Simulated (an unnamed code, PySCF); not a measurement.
The pair A = C2H4 (SMILES C=C) (first 6 atoms), B = PH3 (SMILES P); geometry from B3LYP-D3(BJ)/def2-TZVP.
(charge 0, multiplicity 1):
```tsv
atom	x (Å)	y (Å)	z (Å)
C	0.2795	0.5627	-0.1074
C	-0.0663	-0.6965	-0.3321
H	1.3027	0.8435	0.1097
H	-0.4466	1.3660	-0.1268
H	-1.0908	-0.9766	-0.5457
H	0.6603	-1.4997	-0.3091
P	-0.2673	0.2570	3.3228
H	-1.4615	-0.2742	2.7763
H	0.4880	-0.9072	3.0377
H	-0.5793	-0.1572	4.6458
```

Rows in 6-31G* carry no dispersion term and start afresh at each structure (6-31G* with six Cartesian d functions). MP2/6-31G* freezes PySCF's default core.

Programs: the unnamed code with Gaussian orbitals; PySCF for 6-31G* rows.

Total energies (hartree), monomers frozen at their geometry in the pair:

```csv
structure,PBE/def2-TZVPPD,B3LYP/6-31G*,MP2/6-31G*
AB,-421.4866194,-421.7282790,-420.8384120
A in the pair's basis,-78.5018760,-78.5886443,-78.2863882
B in the pair's basis,-342.9841129,-343.1404159,-342.5520192
A,-78.5017873,-78.5873618,-78.2848653
B,-342.9840398,-343.1402270,-342.5516237
```

Work out the interaction energy without and with the counterpoise correction, and the superposition error, for each level.


E(AB) − E(A) − E(B), times 627.509 kcal/mol, with the monomers in their own basis and then in the pair's basis:
- PBE/def2-TZVPPD: -0.50 uncorrected, -0.40 corrected; the monomers gain 0.10 kcal/mol from borrowed functions
- B3LYP/6-31G*: -0.43 uncorrected, 0.49 corrected; the monomers gain 0.92 kcal/mol from borrowed functions
- MP2/6-31G*: -1.21 uncorrected, 0.00 corrected; the monomers gain 1.20 kcal/mol from borrowed functions
